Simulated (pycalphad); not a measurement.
All values are pycalphad results on the COST 507 light-alloy database (1999) (1 atm), not direct measurements. The database dates from 1999; later assessments differ in places, in temperatures and in the compounds included. Phase fractions are per mole of atoms.

**Question.** Give the equilibrium state of Al-29.54Sn (wt.%) at 420 K.

**Answer.** 
```
T = 420.00 K, P = 101325 Pa, N = 1 mol of atoms
G = -13278 J/mol, H = 3110 J/mol, S = 39.02 J/(mol K)  (SER reference)
chemical potentials (J/mol): Al -12435, Sn -22116
phase             fraction      x(Al)      x(Sn)
FCC_A1              0.9127     1.0000   3.64e-06
BCT_A5              0.0873     0.0031     0.9969
```

**Question.** Give the equilibrium state of Al-29.54Sn (wt.%) at 740 K.

**Answer.** 
```
T = 740.00 K, P = 101325 Pa, N = 1 mol of atoms
G = -28851 J/mol, H = 13212 J/mol, S = 56.84 J/(mol K)  (SER reference)
chemical potentials (J/mol): Al -26950, Sn -48797
phase             fraction      x(Al)      x(Sn)
FCC_A1              0.8918     0.9990   0.000991
LIQUID              0.1082     0.2043     0.7957
```

FCC_A1 is fcc; BCT_A5 is bct (Sn).
